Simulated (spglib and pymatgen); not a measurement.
## DyHg in Pm-3m

Space group Pm-3m (No. 221); a = b = c = 3.693 Å, α = β = γ = 90.00°

| atom | site | symmetry | x | y | z |
|---|---|---|---|---|---|
| Dy | 1a | m-3m | 0.0000 | 0.0000 | 0.0000 |
| Hg | 1b | m-3m | 0.5000 | 0.5000 | 0.5000 |

All Dy atoms are moved by 0.15 Å along [010], the rest is kept.

What space group results, and how do the sites split?

Tetragonal, point group 4mm (order 8, from 48), Pearson symbol tP2. Sites in one of the equivalent settings:

Space group P4mm (No. 99); a = b = c = 3.693 Å, α = β = γ = 90.00°

| atom | site | symmetry | x | y | z |
|---|---|---|---|---|---|
| Dy | 1a | 4mm | 0.0000 | 0.0000 | 0.0406 |
| Hg | 1b | 4mm | 0.5000 | 0.5000 | 0.5000 |

Structure: Materials Project mp-2443, relaxed with DFT. Worked out with spglib and pymatgen to 0.01 Å.
